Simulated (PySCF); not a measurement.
Gas-phase reaction: 4 SiH₂Cl → 2 SiCl + 2 HCl + Si₂H₆

Method: PySCF energies plus ideal-gas RRHO corrections (1 bar). † marks an energy on the PBE0/def2-TZVP geometry and frequencies; other levels use their own. MP2 and CCSD(T) freeze the core. 6-31G* has spherical d functions here. Open shells (unrestricted): SiH₂Cl (multiplicity 2), SiCl (multiplicity 2, electronic degeneracy 4); the rest are closed-shell singlets. Spin-orbit splitting is ignored; it lowers the true energy and changes the entropy of SiCl. B3LYP is the form with VWN-RPA correlation. SiH₂Cl: computed as isolated molecules; such fragments, hydroxides, amides, oligomers or adducts are transient or little studied in the gas. MP2 isn't extrapolated to the basis-set limit; its ΔH°(298 K) is 90.7 kJ in def2-SVP and 107.5 kJ in def2-TZVPP. CCSD(T) isn't extrapolated to the basis-set limit; its ΔH°(298 K) is 48.4 kJ in def2-SVP and 64.5 kJ in def2-TZVPP. The harmonic model lacks anharmonicity and excited electronic states, which grow with temperature; levels with a mode under 35 cm⁻¹ are left out. Internal rotation in Si₂H₆ is treated as a harmonic vibration of one conformer, which makes the entropy rough.

```
level               ΔE electronic, kJ  ΔH°(298 K), kJ  ΔS°(298 K), J/K  ΔG°(2500 K), kJ
------------------  -----------------  --------------  ---------------  ---------------
B3LYP/6-31G*                       76              79               76             -123
CCSD(T)/def2-SVP†                  45              48               76             -156
HF/def2-TZVP†                     161             164               76              -40
MP2/def2-TZVPP†                   104             107               76              -97
PBE/def2-TZVP†                     90              94               76             -110
PBE0/def2-SVP†                     93              96               76             -108
LDA/def2-TZVP†                     98             102               76             -102
ωB97M-V/def2-TZVP†                 67              70               76             -134
ωB97X-V/def2-TZVP†                 90              93               76             -111
```
ΔH° is lowest at CCSD(T)/def2-SVP† and highest at HF/def2-TZVP†. No reference value is set beside these.
